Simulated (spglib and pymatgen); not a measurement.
Space group I4/mcm (No. 140); a = b = 7.720 Å, c = 11.609 Å, α = β = γ = 90.00°

| atom | site | symmetry | x | y | z |
|---|---|---|---|---|---|
| La | 4a | 422 | 0.0000 | 0.0000 | 0.2500 |
| Co | 16k | m.. | 0.0676 | 0.1971 | 0.0000 |
| Co | 16l | ..m | 0.1273 | 0.3727 | 0.1799 |
| Co | 4d | m.mm | 0.0000 | 0.5000 | 0.0000 |
| Si | 16l | ..m | 0.3326 | 0.1674 | 0.1236 |

Primitive lattice vectors (Å):
```
-3.8601   3.8601   5.8047
 3.8601  -3.8601   5.8047
 3.8601   3.8601  -5.8047
```

Q: Give the reciprocal lattice vectors (with 2π) and the volume of the Brillouin zone.

A: rows in 1/Å:
```
0.0000  0.8139  0.5412
0.8139  0.0000  0.5412
0.8139  0.8139  0.0000
```

Zone volume 0.7170 Å⁻³.

Q: How many irreducible k-points remain of a Γ-centred 4×4×4 mesh, with time reversal?

A: 13 of 64.

Q: Give a standard band path and its points in this reciprocal basis.

A: One answer among several that fit: the path of Hinuma et al. (seekpath, lattice type tI2): Γ–X, X–P, P–N, N–Γ, Γ–M, M–S, S_0–Γ, X–R, G–M.

```csv
point,k1,k2,k3
Γ,0.0000,0.0000,0.0000
X,0.0000,0.0000,0.5000
P,0.2500,0.2500,0.2500
N,0.0000,0.5000,0.0000
M,0.5000,0.5000,-0.5000
S,0.3606,0.6394,-0.3606
S_0,-0.3606,0.3606,0.3606
R,-0.2211,0.2211,0.5000
G,0.5000,0.5000,-0.2211
```

Coordinates from mp-568056 of the Materials Project (computed, not measured). Worked out with spglib and pymatgen to 0.01 Å.
